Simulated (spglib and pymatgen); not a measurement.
## Mg₂Pd in Fd-3m

Space group Fd-3m, origin choice 1 (No. 227); a = 12.021 Å, b = 12.021 Å, c = 12.021 Å, α = 90.00°, β = 90.00°, γ = 90.00°

```csv
atom,site,symmetry,x,y,z
Mg,48f,2.mm,0.0000,0.0000,0.1947
Mg,16d,.-3m,0.6250,0.6250,0.6250
Pd,32e,.3m,0.4091,0.4091,0.4091
```

Task: Decompose the zone-centre vibrations into irreducible representations and say which are IR or Raman active.

Result: Point group m-3m, 24 atoms in the primitive cell, 72 modes. Γ = 2A1g + 2Eg + 3T1g + 5T2g + 3A2u + 3Eu + 7T1u + 4T2u. Acoustic: T1u. IR active: 6T1u. Raman active: 2A1g + 2Eg + 5T2g. Silent: 3T1g + 3A2u + 3Eu + 4T2u. (Labels as in phonopy's character tables, standard setting.)

Task: Which tensor components does the point group allow?

Result: Point group: m-3m
Centre of inversion: yes
Chiral (Sohncke) group: no
Spontaneous polarisation: forbidden
Dielectric tensor: 1 independent; non-zero ε11, ε22, ε33
Piezoelectric tensor: all zero
Elastic tensor: 3 independent; non-zero C11, C12, C13, C22, C23, C33, C44, C55, C66

(Cartesian frame: a along x, b in the xy plane; Voigt indices.)

The structure is the DFT-relaxed one (GGA, GGA+U or r2SCAN) of Materials Project entry mp-18316. (spglib and pymatgen; tolerance 0.01 Å.)
